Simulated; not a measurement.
The pair A = PH3 (SMILES P) (first 4 atoms), B = CH4O (SMILES CO); geometry from B3LYP-D3(BJ)/def2-TZVP.
(charge 0, multiplicity 1):
```xyz
10

P     -0.155     0.323     0.758
H     -0.752    -0.808     0.151
H     -0.810     1.257    -0.080
H      1.019     0.267    -0.032
C     -0.120    -0.812     4.627
O     -0.466     0.510     4.254
H     -0.719    -1.563     4.099
H     -0.319    -0.908     5.695
H      0.941    -1.028     4.455
H     -0.319     0.602     3.303
```

Cores are frozen in the correlated methods. MP2 and its Hartree–Fock in aug-cc-pV(T+d)Z are density fitted.

The values were computed with an electronic-structure code (Gaussian basis) for Hartree–Fock, density functionals and correlated methods.

The counterpoise-corrected interaction energy is E(AB) − E(A in the pair's basis) − E(B in the pair's basis). Total energies (hartree):

| level | AB | A in the pair's basis | B in the pair's basis |
|---|---|---|---|
| HF/aug-cc-pV(D+d)Z | -457.5401848 | -342.4778345 | -115.0613893 |
| CCSD(T)/aug-cc-pV(D+d)Z | -458.1146033 | -342.6552902 | -115.4558990 |
| HF/aug-cc-pV(T+d)Z | -457.5835857 | -342.4907309 | -115.0917914 |
| CCSD(T)/aug-cc-pV(T+d)Z | -458.2660689 | -342.6993011 | -115.5625527 |

### Question
Work out the counterpoise-corrected interaction energy at the basis-set limit: extrapolate the CCSD(T) correlation part as X⁻³, take Hartree–Fock from the larger set.

### Answer

1. Differences (1 hartree = 627.509 kcal/mol): HF/aug-cc-pV(D+d)Z -0.603; CCSD(T)/aug-cc-pV(D+d)Z -2.142; HF/aug-cc-pV(T+d)Z -0.667; CCSD(T)/aug-cc-pV(T+d)Z -2.645.
2. Correlation parts, CCSD(T) less HF: -1.539 in aug-cc-pV(D+d)Z (X = 2), -1.978 in aug-cc-pV(T+d)Z (X = 3).
3. Limit (3³·(-1.978) − 2³·(-1.539))/(3³ − 2³) = -2.162; with HF/aug-cc-pV(T+d)Z it gives -2.830.
Result: -2.83 kcal/mol, against -2.14 at CCSD(T)/aug-cc-pV(D+d)Z. It is an estimate of this method's limit, not of the exact value.

The program is a quantum-chemistry and plane-wave code.
